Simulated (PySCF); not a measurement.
Gas-phase reaction: C₂Cl₄ + 2 C₄H₁₀ (n-butane) ⇌ 2 CH₂Cl₂ + 4 C₂H₄

Method: PySCF energies (xtb for GFN2) plus ideal-gas RRHO corrections (1 bar). 'Table' is the NASA 1993 thermochemical table (part measured, part estimated). S°(298 K) at PBE0/def2-TZVP differs from the NASA 1993 table for C₄H₁₀ (n-butane) (-9 J/mol/K); whether the harmonic model or the table's entry is off was not settled. † marks an energy on the PBE0/def2-TZVP geometry and frequencies; other levels use their own. MP2 and CCSD(T) freeze the core. All species are closed-shell singlets. MP2 isn't extrapolated to the basis-set limit; its ΔH°(298 K) is 387.6 kJ in def2-SVP and 342.0 kJ in def2-TZVPP. CCSD(T) isn't extrapolated to the basis-set limit. The harmonic model lacks anharmonicity and excited electronic states, which grow with temperature; levels with a mode under 35 cm⁻¹ are left out. Internal rotation in C₄H₁₀ (n-butane) is treated as a harmonic vibration of one conformer, which makes the entropy rough. Soft modes under 120 cm⁻¹ make the harmonic entropy rough for C₂Cl₄. The table's entry may be an old estimate for C₂Cl₄ (not checked at source).

```
level               ΔH°(298 K), kJ  minus table  ΔG°(1400 K), kJ
------------------  --------------  -----------  ---------------
table                        282.9            -           -329.6
CCSD(T)/def2-SVP†            335.0         52.1           -306.3
GFN2-xTB                     499.5        216.6           -137.9
MP2/def2-SVP†                387.6        104.7           -253.8
MP2/def2-TZVPP†              342.0         59.1           -299.3
PBE/def2-TZVP†               309.4         26.5           -331.9
PBE0/def2-TZVP               334.3         51.4           -307.0
r2SCAN/def2-TZVP†            327.3         44.4           -314.0
LDA/def2-TZVP†               466.2        183.3           -175.2
ωB97M-V/def2-TZVP†           307.5         24.6           -333.9
ωB97X-V/def2-TZVP†           332.5         49.6           -308.8
```
